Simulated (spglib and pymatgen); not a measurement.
Simulated powder pattern, Fe Kα, λ = 1.93735 Å (kinematic, ideal powder, no thermal factors, no anomalous dispersion; the 14 strongest lines at most, above 1 %, up to 2θ = 90°):

| 2θ (°) | I/Imax (%) |
|---|---|
| 17.30 | 28 |
| 17.44 | 84 |
| 30.28 | 9.4 |
| 43.29 | 7.8 |
| 53.63 | 65 |
| 53.68 | 47 |
| 53.85 | 65 |
| 54.12 | 100 |
| 59.88 | 17 |
| 60.03 | 14 |
| 62.98 | 12 |
| 63.57 | 13 |
| 66.10 | 10 |
| 79.68 | 8.6 |

Task: To which candidate does the pattern belong?
A. Al13Os4, C2/m (No. 12), a = 17.5681 Å, b = 4.2073 Å, c = 7.7966 Å, α = γ = 90.00°, β = 116.02°
B. CrI3, P3₁12 (No. 151), a = b = 6.9685 Å, c = 20.7559 Å, α = β = 90.00°, γ = 120.00°
C. CrF5, Pbcm (No. 57), a = 7.6641 Å, b = 7.5308 Å, c = 5.4910 Å, α = β = γ = 90.00°
D. Al8Cr5, R3m, hexagonal axes (No. 160), a = b = 12.8840 Å, c = 7.7914 Å, α = β = 90.00°, γ = 120.00°

Result: D, Al8Cr5, R3m, hexagonal axes (No. 160), a = b = 12.8840 Å, c = 7.7914 Å, α = β = 90.00°, γ = 120.00°

Other candidates: CrF5, DFT-relaxed, Materials Project mp-639662; Al13Os4, DFT-relaxed, Materials Project mp-567929; CrI3, DFT-relaxed, Materials Project mp-1213805.

Structure: Materials Project mp-19954, relaxed with DFT. By spglib and pymatgen, symprec 0.01 Å.
